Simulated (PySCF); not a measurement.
Gas-phase reaction: 3 (CH₃)₃N + C₃H₃ (propargyl) ⇌ 3 CH₃NH₂ + 3 C₃H₅ (allyl)

Method: PySCF energies (xtb for GFN2) plus ideal-gas RRHO corrections (1 bar). S°(298 K) at PBE0/def2-TZVP differs from the NASA 1993 table for C₃H₅ (allyl) (-17 J/mol/K); whether the harmonic model or the table's entry is off was not settled. † marks an energy on the PBE0/def2-TZVP geometry and frequencies; other levels use their own. MP2 freezes the core. Open shells (unrestricted): C₃H₃ (propargyl) (multiplicity 2), C₃H₅ (allyl) (multiplicity 2); the rest are closed-shell singlets. GFN2 has no spin-polarisation term. B3LYP is the form with VWN-RPA correlation. MP2 isn't extrapolated to the basis-set limit; its ΔH°(298 K) is 267.0 kJ in def2-SVP and 241.3 kJ in def2-TZVPP. The harmonic model lacks anharmonicity and excited electronic states, which grow with temperature; levels with a mode under 35 cm⁻¹ are left out. Internal rotation in (CH₃)₃N, CH₃NH₂ is treated as a harmonic vibration of one conformer, which makes the entropy rough. Warning, spin contamination: C₃H₃ (propargyl), C₃H₅ (allyl) (MP2/def2-SVP†).

ΔH° and ΔS° at 298 K: B3LYP/def2-TZVP† 108 kJ, 377 J/K; BLYP/def2-TZVP† 86 kJ, 377 J/K; GFN2-xTB 519 kJ, 365 J/K; MP2/def2-SVP† 267 kJ, 377 J/K; PBE/def2-SVP 204 kJ, 375 J/K; PBE0/def2-QZVP† 140 kJ, 377 J/K.

Question: With the heat capacities included, give log10 K (1 bar) at 800, 1000, 1200, 1800, 2500 K from B3LYP/def2-TZVP†, BLYP/def2-TZVP†, GFN2-xTB, MP2/def2-SVP†, PBE/def2-SVP, PBE0/def2-QZVP†.

Answer: 
```json
[
 {"T (K)": "800", "B3LYP/def2-TZVP†": "12.7", "BLYP/def2-TZVP†": "14.1", "GFN2-xTB": "-14.8", "MP2/def2-SVP†": "2.3", "PBE/def2-SVP": "6.3", "PBE0/def2-QZVP†": "10.6"},
 {"T (K)": "1000", "B3LYP/def2-TZVP†": "14.1", "BLYP/def2-TZVP†": "15.2", "GFN2-xTB": "-8.1", "MP2/def2-SVP†": "5.8", "PBE/def2-SVP": "8.9", "PBE0/def2-QZVP†": "12.4"},
 {"T (K)": "1200", "B3LYP/def2-TZVP†": "14.9", "BLYP/def2-TZVP†": "15.9", "GFN2-xTB": "-3.6", "MP2/def2-SVP†": "8.0", "PBE/def2-SVP": "10.6", "PBE0/def2-QZVP†": "13.6"},
 {"T (K)": "1800", "B3LYP/def2-TZVP†": "16.2", "BLYP/def2-TZVP†": "16.9", "GFN2-xTB": "3.6", "MP2/def2-SVP†": "11.6", "PBE/def2-SVP": "13.3", "PBE0/def2-QZVP†": "15.3"},
 {"T (K)": "2500", "B3LYP/def2-TZVP†": "16.8", "BLYP/def2-TZVP†": "17.2", "GFN2-xTB": "7.5", "MP2/def2-SVP†": "13.5", "PBE/def2-SVP": "14.6", "PBE0/def2-QZVP†": "16.1"}
]
```
